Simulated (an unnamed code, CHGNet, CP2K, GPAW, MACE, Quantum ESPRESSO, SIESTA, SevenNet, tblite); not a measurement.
**Quantum ESPRESSO on Ge(100) slab, H on the bottom face, dimerised (64 atoms): settings compared**

How far do other settings of Quantum ESPRESSO move the forces in Ge(100) slab, H on the bottom face, dimerised (64 atoms)? One run of the same program serves as the yardstick.

Calculated with Quantum ESPRESSO 7.5; the method is named at each step.

## (1) The starting structure

The cell holds 64 atoms: 48 Ge and 16 H. Its edges and angles: a = 16.003 Å, b = 8.002 Å, c = 17.956 Å, α = 90.0°, β = 90.0°, γ = 90.0°. It derives from Ge (diamond-structure). Diamond-structure Ge (a = 5.658 Å), (100) slab of 6 atomic planes, 4 x 2 surface cells, H on the broken bonds of the bottom face, 10 Å of vacuum; top atoms paired into dimers, p(2x2) buckling; displaced by a Gaussian of 0.02 Å. Then every atom was moved at random, 0.02 Å r.m.s. a Cartesian component (hydrogen 0.6 of that). Regions: slab, 48 atoms (48 Ge); hydrogen, 16 atoms (16 H). Vacuum lies along c.

The yardstick, on the same geometry:

| Quantity | Value |
| --- | --- |
| method | Kohn-Sham DFT, PBE, SSSP efficiency 1.3.0 pseudopotentials, plane waves (Quantum ESPRESSO 7.5); sssp-pbe-1.3.0-efficiency, cutoffs 45/360 Ry, Γ point |
| r.m.s. force component | 0.6118 eV/Å |
| longest force | 3.712 eV/Å |
| time | 4.7 min on 4 MPI ranks of Arm Neoverse V2, shared host |
| CPU time | 19 min |

## (2) PBE, gbrv-1.5, 40/200 Ry

Method: Kohn-Sham DFT, PBE, GBRV 1.5 ultrasoft pseudopotentials, plane waves.

File pw.in:

```
&control
  calculation = 'scf'
  pseudo_dir = './pseudo'
  outdir = './tmp'
  disk_io = 'none'
  tprnfor = .true.
/
&system
  ibrav = 0
  nat = 64
  ntyp = 2
  ecutwfc = 40
  ecutrho = 200
  nosym = .true.
  occupations = 'smearing'
  smearing = 'fd'
  degauss = 0.003675
/
&electrons
  conv_thr = 3.2e-07
  electron_maxstep = 100
  mixing_beta = 0.2
  mixing_mode = 'local-TF'
  diagonalization = 'david'
/
ATOMIC_SPECIES
Ge 72.630 Ge.upf
H 1.008 H.upf
CELL_PARAMETERS angstrom
16.00324 0.00000 0.00000
0.00000 8.00162 0.00000
0.00000 0.00000 17.95585
ATOMIC_POSITIONS crystal
Ge 0.12606 0.25051 0.32667
Ge 0.00215 0.24699 0.40412
Ge 0.00001 0.49928 0.48454
Ge 0.12589 0.00659 0.56246
Ge 0.12593 0.25153 0.64358
Ge 0.00063 0.35203 0.71933
Ge 0.12772 0.74774 0.32805
Ge 0.00098 0.75147 0.40564
Ge 0.99898 0.99893 0.48554
Ge 0.12876 0.50427 0.56212
Ge 0.12362 0.74897 0.64748
Ge 0.00530 0.65008 0.68293
Ge 0.37787 0.25327 0.32580
Ge 0.25037 0.24618 0.40739
Ge 0.25142 0.49782 0.48540
Ge 0.37732 0.99927 0.56427
Ge 0.37704 0.24972 0.64440
Ge 0.25069 0.34604 0.68388
Ge 0.37836 0.75067 0.32814
Ge 0.25399 0.75231 0.40502
Ge 0.25443 0.99562 0.48605
Ge 0.37373 0.49867 0.56326
Ge 0.37563 0.74476 0.64187
Ge 0.24972 0.64898 0.71858
Ge 0.62628 0.24782 0.32618
Ge 0.50161 0.24733 0.40695
Ge 0.50144 0.49548 0.48667
Ge 0.62515 0.99537 0.56202
Ge 0.62597 0.24095 0.64510
Ge 0.50136 0.34644 0.72208
Ge 0.62680 0.74806 0.32693
Ge 0.50525 0.75720 0.40646
Ge 0.50352 0.99500 0.48558
Ge 0.62814 0.49997 0.56245
Ge 0.62558 0.74183 0.64322
Ge 0.50249 0.64998 0.68159
Ge 0.87547 0.24592 0.32696
Ge 0.75120 0.25011 0.40455
Ge 0.75096 0.50858 0.48575
Ge 0.87157 0.99290 0.56563
Ge 0.87693 0.24780 0.64284
Ge 0.74978 0.34792 0.68556
Ge 0.87722 0.74438 0.32816
Ge 0.75334 0.74461 0.40886
Ge 0.75102 0.00136 0.48575
Ge 0.87559 0.49906 0.56414
Ge 0.87479 0.75159 0.64202
Ge 0.75218 0.65533 0.72160
H 0.12674 0.09339 0.27773
H 0.12565 0.40376 0.27862
H 0.12799 0.90915 0.28015
H 0.12791 0.59238 0.27700
H 0.37802 0.09790 0.27814
H 0.37393 0.40250 0.27774
H 0.37661 0.90406 0.27772
H 0.37639 0.58931 0.27975
[... 4 atom lines left out ...]
H 0.87511 0.09533 0.27900
H 0.87346 0.40538 0.27801
H 0.87516 0.90082 0.28180
H 0.87623 0.59492 0.28067
K_POINTS gamma
```

Run with:

```
$ OMP_NUM_THREADS=1 mpirun -np 4 pw.x -in pw.in > output.txt
```

What it wrote:

```text
Program PWSCF
     gamma-point specific algorithms are used
     one sub-group per band group will be used
     scalapack distributed-memory algorithm (size of sub-group:  2*  2 procs)
     Parallelization info
     sticks:   dense  smooth     PW     G-vecs:    dense   smooth      PW
     Min        1819    1456    361               185266   132580   16545
     Max        1826    1457    366               185268   132589   16550
     Sum        7285    5825   1455               741069   530337   66191
     bravais-lattice index     =            0
     lattice parameter (alat)  =      30.2417  a.u.
     unit-cell volume          =   15516.3087 (a.u.)^3
     number of atoms/cell      =           64
     number of atomic types    =            2
     number of electrons       =       688.00
     number of Kohn-Sham states=          413
     kinetic-energy cutoff     =      40.0000  Ry
     charge density cutoff     =     200.0000  Ry
     scf convergence threshold =      3.2E-07
     mixing beta               =       0.2000
     number of iterations used =            8  local-TF  mixing
     Exchange-correlation=  SLA  PW   PBX  PBC
                           (   1   4   3   4   0   0   0)
     crystal axes: (cart. coord. in units of alat)
               a(1) = (   1.000000   0.000000   0.000000 )
               a(2) = (   0.000000   0.500000   0.000000 )
               a(3) = (   0.000000   0.000000   1.122013 )
     reciprocal axes: (cart. coord. in units 2 pi/alat)
               b(1) = (  1.000000  0.000000  0.000000 )
               b(2) = (  0.000000  2.000000  0.000000 )
               b(3) = (  0.000000  0.000000  0.891255 )
     PseudoPot. # 1 for Ge:
     Pseudo is Ultrasoft + core correction, Zval = 14.0
     PseudoPot. # 2 for H :
     Pseudo is Ultrasoft, Zval =  1.0
     atomic species   valence    mass     pseudopotential
     Ge               14.00    72.63000     Ge( 1.00)
     H                 1.00     1.00800     H ( 1.00)
     No symmetry found
   Cartesian axes
     number of k points=     1  Fermi-Dirac smearing, width (Ry)=  0.0037
                       cart. coord. in units 2pi/alat
        k(    1) = (   0.0000000   0.0000000   0.0000000), wk =   2.0000000
     Dense  grid:   370535 G-vectors     FFT dimensions: ( 144,  72, 160)
     Smooth grid:   265169 G-vectors     FFT dimensions: ( 125,  64, 144)
     Check: negative core charge=   -0.000001
     Initial potential from superposition of free atoms
     starting charge     687.9579, renormalised to     688.0000
     negative rho (up, down):  9.180E-04 0.000E+00
     Starting wfcs are  448 randomized atomic wfcs
     Self-consistent Calculation
     iteration #  1     ecut=    40.00 Ry     beta= 0.20
     Threshold (ethr) on eigenvalues was too large:
     Diagonalizing with lowered threshold
     negative rho (up, down):  7.192E-06 0.000E+00
     total energy              =  -10272.50266665 Ry
     estimated scf accuracy    <       2.10400146 Ry
     iteration #  2     ecut=    40.00 Ry     beta= 0.20
     total energy              =  -10271.98290183 Ry
     estimated scf accuracy    <       1.58880072 Ry
     iteration #  3     ecut=    40.00 Ry     beta= 0.20
     total energy              =  -10272.11480192 Ry
     estimated scf accuracy    <       0.15196647 Ry
     iteration #  4     ecut=    40.00 Ry     beta= 0.20
     total energy              =  -10272.10292636 Ry
     estimated scf accuracy    <       0.11905409 Ry
     iteration #  5     ecut=    40.00 Ry     beta= 0.20
     total energy              =  -10272.10018153 Ry
     estimated scf accuracy    <       0.04825086 Ry
     iteration #  6     ecut=    40.00 Ry     beta= 0.20
     total energy              =  -10272.09826716 Ry
     estimated scf accuracy    <       0.02465436 Ry
[...]
negative rho (up, down):  1.211E-04 0.000E+00
[...]
negative rho (up, down):  6.843E-05 0.000E+00
[...]
negative rho (up, down):  1.057E-03 0.000E+00
[...]
negative rho (up, down):  1.133E-03 0.000E+00
[...]
total energy              =  -10272.09579753 Ry
[...]
iteration # 14     ecut=    40.00 Ry     beta= 0.20
[...]
total energy              =  -10272.09579206 Ry
     estimated scf accuracy    <       0.00000607 Ry
     iteration # 15     ecut=    40.00 Ry     beta= 0.20
     negative rho (up, down):  2.520E-04 0.000E+00
     total energy              =  -10272.09579244 Ry
     estimated scf accuracy    <       0.00000145 Ry
     iteration # 16     ecut=    40.00 Ry     beta= 0.20
     negative rho (up, down):  3.197E-04 0.000E+00
     End of self-consistent calculation
          k = 0.0000 0.0000 0.0000 ( 33096 PWs)   bands (ev):
   -23.2521 -23.1624 -23.1315 -23.1134 -23.1117 -23.1078 -23.0695 -23.0661
   -23.0617 -23.0563 -23.0515 -23.0466 -23.0383 -23.0256 -23.0222 -23.0184
   -23.0176 -23.0155 -23.0110 -23.0042 -23.0022 -22.9975 -22.9967 -22.9931
   -22.9896 -22.9873 -22.9837 -22.9805 -22.9762 -22.9727 -22.9650 -22.9641
   -22.9575 -22.9543 -22.9486 -22.9413 -22.9379 -22.9353 -22.9274 -22.9232
   -22.8634 -22.8453 -22.8351 -22.8314 -22.8279 -22.8224 -22.8141 -22.8111
[...]
5.4541   5.4795   5.5271   5.5435   5.5786   5.6244   5.6674   5.7716
     5.8244   5.8606   5.9804   5.9992   6.0575   6.1257   6.1850   6.2064
     6.2169   6.2439   6.3549   6.3707   6.4107   6.4223   6.4512   6.4982
     6.5630   6.6144   6.6371   6.7062   6.7777
     the Fermi energy is     1.4639 ev
!    total energy              =  -10272.09579307 Ry
     estimated scf accuracy    <       0.00000031 Ry
     smearing contrib. (-TS)   =      -0.01554144 Ry
     internal energy E=F+TS    =  -10272.08025163 Ry
     The total energy is F=E-TS. E is the sum of the following terms:
     one-electron contribution =  -27728.05369995 Ry
     hartree contribution      =   14334.47437426 Ry
     xc contribution           =   -2810.23476334 Ry
     ewald contribution        =    5931.73383740 Ry
     convergence has been achieved in  16 iterations
     negative rho (up, down):  3.197E-04 0.000E+00
     Forces acting on atoms (cartesian axes, Ry/au):
     atom    1 type  1   force =     0.00643358   -0.02454509    0.01732103
     atom    2 type  1   force =    -0.01131309    0.00923873    0.00867472
     atom    3 type  1   force =     0.00817885   -0.00828132   -0.00442223
     atom    4 type  1   force =     0.00316708   -0.02553468    0.01279965
     atom    5 type  1   force =    -0.06417050   -0.00721376   -0.00753929
     atom    6 type  1   force =     0.00272482   -0.03232595    0.01519677
[...]
atom   62 type  2   force =     0.00003100   -0.02684999    0.00173499
     atom   63 type  2   force =    -0.00067231   -0.00208302   -0.01313322
     atom   64 type  2   force =     0.00184433   -0.01972771   -0.02637294
     Total force =     0.329498     Total SCF correction =     0.002960
     Message from routine punch:
     Nothing written, as per user request (disk_io='none')
```

The job ended after 3 min (4 MPI ranks of Arm Neoverse V2, shared host; peak memory 2.9 GiB; 12 min of CPU time).

Banners, paths, timers and routine set-up lines are dropped from the logs unmarked, and long logs keep their key lines alone; longer cuts are marked.

Compared with the plane-wave run:

```
r.m.s. force component                  : 0.6114 eV/Å
r.m.s. difference of force components   : 5.152 meV/Å
longest difference of force vectors     : 19.04 meV/Å
force difference over r.m.s. force      : 0.8422 %
slope of forces against the reference's : 0.9994
correlation of force components         : 1
```

Length of the force difference by element (eV/Å):

```tsv
element	atoms	mean	most
Ge	48	0.0043	0.012
H	16	0.015	0.019
```

A closer look about Ge18, which has 3 bonded neighbours where the commonest count for Ge is 4: 9 atoms, nearest first, numbered in the order of the input, with positions taken from that point.

```tsv
atom	x	y	z	distance (Å)	bonds	Fx	Fy	Fz (eV/Å)
Ge18	0.00	0.00	0.00	0.00	3	0.23	0.65	0.46
Ge5	-2.00	-0.76	-0.72	2.25	4	-1.65	-0.19	-0.19
Ge17	2.02	-0.77	-0.71	2.28	4	1.39	-0.40	-0.01
Ge24	-0.02	2.42	0.62	2.50	3	0.20	0.62	0.39
Ge22	1.97	1.22	-2.17	3.17	4	0.34	-0.24	-0.70
Ge10	-1.95	1.27	-2.19	3.19	4	-0.53	-0.25	-0.29
Ge15	0.01	1.21	-3.56	3.77	4	0.12	0.43	-0.61
Ge23	2.00	3.19	-0.75	3.84	4	-1.31	0.72	0.17
Ge11	-2.03	3.22	-0.65	3.87	4	3.09	1.74	-1.09
```

Forces lie 0.84 % from the reference's, at 0.65 times its CPU time.

## (3) PBE, sssp-1.3.0-efficiency, 25/200 Ry

Method: Kohn-Sham DFT, PBE, SSSP efficiency 1.3.0 pseudopotentials, plane waves.

The pseudopotential files are exchanged too: ./pseudo now holds the set sssp-pbe-1.3.0-efficiency.

pw.in, as its differences from that of step 2:

```diff
@@ -11,3 +11,3 @@
   ntyp = 2
-  ecutwfc = 40
+  ecutwfc = 25
   ecutrho = 200
```

What it wrote:

```text
[banner, memory and clock lines left out]
Program PWSCF
     gamma-point specific algorithms are used
     one sub-group per band group will be used
[... lines left out ...]
     number of k points=     1  Fermi-Dirac smearing, width (Ry)=  0.0037
[... lines left out ...]
     total energy              =  -10266.25154825 Ry
[... lines left out ...]
     total energy              =  -10265.55335634 Ry
[... lines left out ...]
     total energy              =  -10265.73577367 Ry
[... lines left out ...]
     total energy              =  -10265.72770541 Ry
[... lines left out ...]
     total energy              =  -10265.72771153 Ry
[... lines left out ...]
     the Fermi energy is     1.4566 ev
!    total energy              =  -10265.72771524 Ry
[... lines left out ...]
     The total energy is F=E-TS. E is the sum of the following terms:
     one-electron contribution =  -27704.22683687 Ry
     hartree contribution      =   14310.95068480 Ry
     xc contribution           =   -2804.16977135 Ry
     ewald contribution        =    5931.73383740 Ry
     convergence has been achieved in  17 iterations
     negative rho (up, down):  1.448E-07 0.000E+00
     Forces acting on atoms (cartesian axes, Ry/au):
     atom    1 type  1   force =     0.00627832   -0.02424599    0.01759461
     atom    2 type  1   force =    -0.01113463    0.00895521    0.00883578
     atom    3 type  1   force =     0.00798222   -0.00833361   -0.00441443
[...]
atom   63 type  2   force =    -0.00069040   -0.00163943   -0.01345164
     atom   64 type  2   force =     0.00186490   -0.02011668   -0.02666967
     Total force =     0.328183     Total SCF correction =     0.002850
     Message from routine punch:
     Nothing written, as per user request (disk_io='none')
```

The job ended after 2.1 min (4 MPI ranks; peak memory 2.6 GiB).

Against the reference:

| Quantity | Value |
| --- | --- |
| r.m.s. force component | 0.609 eV/Å |
| r.m.s. difference of force components | 13.17 meV/Å |
| longest difference of force vectors | 38.12 meV/Å |
| force difference over r.m.s. force | 2.152 % |
| slope of forces against the reference's | 0.9952 |
| correlation of force components | 0.9998 |
| energy less the same-level run's | 1356 meV/atom |
| r.m.s. force difference from the same-level run | 13.17 meV/Å |

This is a coarse setting, run to see what it loses.

Against the first run (0.84 %), the force difference from the reference is 2.2 %, at 0.71 times the CPU time.

## (4) All runs compared

Differences are against the plane-wave reference, forces as r.m.s. over components; share is that over the reference's r.m.s. force, slope the least-squares factor from reference forces to these. Total energies of different programs have different zeros and aren't compared.

```tsv
run	Δ force, r.m.s. (meV/Å)	share (%)	slope	cores	CPU time	memory (GiB)
reference	-	-	-	4	19 min	5.8
QE PBE, gbrv-1.5, 40/200 Ry	5.15	0.842	0.999	4	12 min	2.9
QE PBE, sssp-1.3.0-efficiency, 25/200 Ry (coarse)	13.2	2.15	0.995	4	8.6 min	2.6
```

Rows marked coarse were listed beforehand as settings not expected to be converged; some can still land near the reference.

CPU time is summed over cores on a shared host, where runs went side by side, so it is rough. Symmetry, cutoffs, thresholds, outputs and thread counts weren't matched or tuned between programs; memory under MPI is the largest rank's times the ranks.

Within one program, basis, potentials and functional, energies share a zero. Each run against its twin at the usual cutoff or grid and solver:

```tsv
run	twin	Δ energy (meV/atom)	Δ force, r.m.s. (meV/Å)	CPU time over the twin's
QE PBE, sssp-1.3.0-efficiency, 25/200 Ry	sssp-1.3.0-efficiency, 45/360 Ry	1356	13.2	0.46
```

## (5) What came out

| Item | Value |
| --- | --- |
| nearest in forces | QE PBE, gbrv-1.5, 40/200 Ry, 0.84 % |
| its CPU time | 12 min |

In words: PBE on plane waves or a grid with other potentials, cutoffs or grids, coarse settings apart, differs from the reference by 0.84 % (QE PBE, gbrv-1.5, 40/200 Ry) of the r.m.s. force; this holds the reference's own error, so differences of a few per cent don't tell which side is nearer the exact PBE result. Runs with settings chosen to be coarse differ by 2.2 % (QE PBE, sssp-1.3.0-efficiency, 25/200 Ry). One electronic-structure run takes under half the reference's CPU time: QE PBE, sssp-1.3.0-efficiency, 25/200 Ry, at 2.2 % in 8.6 min against 19 min. The runs have no spin polarisation, so any moments at edges, vacancies or dangling bonds can't form. The electronic-structure runs sample only Γ, in a cell whose shortest periodic width is 8 Å, which is coarse for a cell with partly filled levels.

[Also dropped from logs without a mark: logging warnings of Python, and SIESTA's first energy breakdown and zero terms.]

[Logs are printed without paths, hosts, clocks, repeated set-up lines and the standing remarks that a program may print on its own settings, such as how far it seeks lower states.]

[Hosts, paths, dates, database ids (printed as entryN), source tags and the programs' standing remarks are cut or masked in the printed files.]
